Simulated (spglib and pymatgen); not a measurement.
Li3Pd: a form to analyse

This cell was written in a non-standard basis with a shifted origin.

```
CELL_PARAMETERS angstrom
      1.98074    -1.98074     3.78852
      3.96147     0.00000     0.00000
     -1.98074     1.98074     3.78852
ATOMIC_POSITIONS crystal
  Li 0.05445 0.44468 0.26489
  Li 0.80445 0.94468 0.01489
  Li 0.55445 0.44468 0.76489
  Pd 0.30445 0.94468 0.51489
```

**Question.** Find the space group, the conventional cell and the occupied Wyckoff positions.

**Answer.** Tetragonal, point group 4/mmm, Pearson symbol tI8; the primitive cell holds 4 atoms. Sites, in one of the equivalent choices of origin:

Space group I4/mmm (No. 139); a = 3.961 Å, b = 3.961 Å, c = 7.577 Å, α = 90.00°, β = 90.00°, γ = 90.00°

| atom | site | symmetry | x | y | z |
|---|---|---|---|---|---|
| Li | 4d | -4m2 | 0.0000 | 0.5000 | 0.2500 |
| Li | 2b | 4/mmm | 0.0000 | 0.0000 | 0.5000 |
| Pd | 2a | 4/mmm | 0.0000 | 0.0000 | 0.0000 |

Structure: Materials Project mp-976281, relaxed with DFT. (spglib and pymatgen; tolerance 0.01 Å.)
